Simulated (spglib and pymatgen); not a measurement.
# Be₂Mo structure problem

```
CELL_PARAMETERS angstrom
      4.44186     0.00000     0.00000
     -2.22093     3.84676     0.00000
      0.00000     0.00000     7.28929
ATOMIC_POSITIONS crystal
  Be 0.00000 0.00000 0.00000
  Be 0.00000 0.00000 0.50000
  Be 0.83029 0.66058 0.25000
  Be 0.16971 0.33942 0.75000
  Be 0.16971 0.83029 0.75000
  Be 0.83029 0.16971 0.25000
  Be 0.33942 0.16971 0.25000
  Be 0.66058 0.83029 0.75000
  Mo 0.33333 0.66667 0.06302
  Mo 0.66667 0.33333 0.93698
  Mo 0.66667 0.33333 0.56302
  Mo 0.33333 0.66667 0.43698
```

Task: Give the reciprocal lattice vectors (with 2π) and the volume of the Brillouin zone.

Result: rows in 1/Å:
```
1.4145  0.8167  0.0000
0.0000  1.6334  0.0000
0.0000  0.0000  0.8620
```

Zone volume 1.992 Å⁻³.

Task: How many irreducible k-points remain of a Γ-centred 6×6×4 mesh, with time reversal?

Result: 21 of 144.

The structure is the DFT-relaxed one (GGA, GGA+U or r2SCAN) of Materials Project entry mp-1677. Analysis: spglib and pymatgen, 0.01 Å.
